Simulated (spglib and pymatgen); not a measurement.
```
CELL_PARAMETERS angstrom
     -1.92282     1.92282     4.64389
      1.92282    -1.92282     4.64389
      1.92282     1.92282    -4.64389
ATOMIC_POSITIONS crystal
  Ho 0.00000 0.00000 0.00000
  Ni 0.25000 0.75000 0.50000
  Ni 0.75000 0.25000 0.50000
  P  0.62313 0.62313 0.00000
  P  0.37687 0.37687 0.00000
```

Give it as an XYZ file.


```xyz
5
Lattice="-1.9228 1.9228 4.6439 1.9228 -1.9228 4.6439 1.9228 1.9228 -4.6439" Properties=species:S:1:pos:R:3 pbc="T T T"
Ho     0.0000     0.0000     0.0000
Ni     1.9228     0.0000     2.3219
Ni     0.0000     1.9228     2.3219
P      0.0000     0.0000     5.7875
P      0.0000     0.0000     3.5003
```

The structure is the DFT-relaxed one (GGA, GGA+U or r2SCAN) of Materials Project entry mp-2906. Worked out with spglib and pymatgen to 0.01 Å.
